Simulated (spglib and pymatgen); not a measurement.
Space group I4₁/amd, origin choice 1 (No. 141); a = 4.257 Å, b = 4.257 Å, c = 13.523 Å, α = 90.00°, β = 90.00°, γ = 90.00°

```tsv
atom	site	symmetry	x	y	z
Ca	4a	-4m2	0.0000	0.0000	0.0000
Si	8e	2mm.	0.0000	0.0000	0.4155
```

All Si atoms are moved by 0.15 Å along [100], the rest is kept.

Question: What space group results, and how do the sites split?

Answer: Orthorhombic, point group mm2 (order 4, from 16), Pearson symbol oI12. Geometry alone; nothing is said of energy. Sites in one of the equivalent settings:

Space group Ima2 (No. 46); a = 4.2567 Å, b = 13.5230 Å, c = 4.2567 Å, α = 90.00°, β = 90.00°, γ = 90.00°

| atom | site | symmetry | x | y | z |
|---|---|---|---|---|---|
| Ca | 4b | m.. | 0.2500 | 0.1250 | 0.2500 |
| Si | 4b | m.. | 0.2500 | 0.7095 | 0.2148 |
| Si | 4b | m.. | 0.2500 | 0.5405 | 0.2148 |

Structure: Materials Project mp-862, relaxed with DFT. Worked out with spglib and pymatgen to 0.01 Å.
